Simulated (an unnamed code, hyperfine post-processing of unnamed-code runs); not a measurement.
# From spin density to shift: 25Mg in LiMg6FeO8

A spin-polarised calculation (DFT, r2SCAN, plane-wave PAW, default files (PAW set soft_2), collinear spin, scalar-relativistic; the unnamed code) with all Fe moments parallel (S = 2.5 each) puts a spin density ρ↑ − ρ↓ of 0.01325 e/Å³, counted along the moments, at one Mg nucleus (2 Fe through links of 90° (4)). Take g = 2, spin-only moments and Θ = 0 K (a pure Curie law); γ/2π of 25Mg is -2.6083 MHz/T.

**Task.** Find the contact field, the hyperfine constant and the contact shift at 320 K and 380 K, supposing that the crystal is a paramagnet with these local moments at both.

1. A spin density ρ_s carries a moment density μB ρ_s, and the contact field is B_c = (2μ₀/3) μB ρ_s. For 1 e/Å³ that is 7.769 T, so B_c = 0.1029 T.

2. With H = A S·I summed over the ions, A = γB_c/(2πS) = -2.6083 × 0.1029 / 2.5 = -0.107 MHz.

3. In a field B0 the paramagnet reaches only a fraction of saturation, M/M_sat = g μB (S + 1) B0 / [3 k_B (T − Θ)]. At 320 K this is 4.8979e-03 per tesla, or 3.45 % at 7.05 T.

4. The shift is that fraction of B_c over B0, so B0 drops out: δ = 0.1029 × 4.8979e-03 × 10⁶ = 504 ppm at 320 K.

5. At 380 K it scales by (320 − Θ)/(380 − Θ) = 0.842, to 424 ppm.

6. The sign says that the spin at the nucleus is parallel to the Fe moments, as where half-filled orbitals delocalise onto the site. Over this level and the 1 other of the session's ladder with the same moment and an open gap (any hybrids aside), the field runs from 0.0962 to 0.103 T. Orbital and pseudocontact parts are not included.

Wall times in the study that this comes from, which may hold more runs than are used here (unnamed code, LiMg6FeO8, 16 atoms), all on 4 threads of Arm Neoverse V2, shared host:

| run | level | k-mesh | cutoff | wall time |
| --- | --- | --- | --- | --- |
| relaxation of atoms and fields at the nuclei | r2SCAN, spin-polarised | 4×4×2 | 500 eV | 36 s |
| SCF and fields at the nuclei | r2SCAN, spin-polarised | 5×5×3 | 500 eV | 17 s |
| SCF and fields at the nuclei | r2SCAN+U, spin-polarised | 5×5×3 | 500 eV | 15 s |
| SCF and fields at the nuclei | PBEsol, spin-polarised | 5×5×3 | 420 eV | 8.8 s |
| SCF and fields at the nuclei (altered settings) | RPBE, spin-polarised | 5×5×3 | 420 eV | 9.2 s |

[Hosts, paths, dates, database ids (printed as entryN), source tags and the programs' standing remarks are cut or masked in the printed files.]
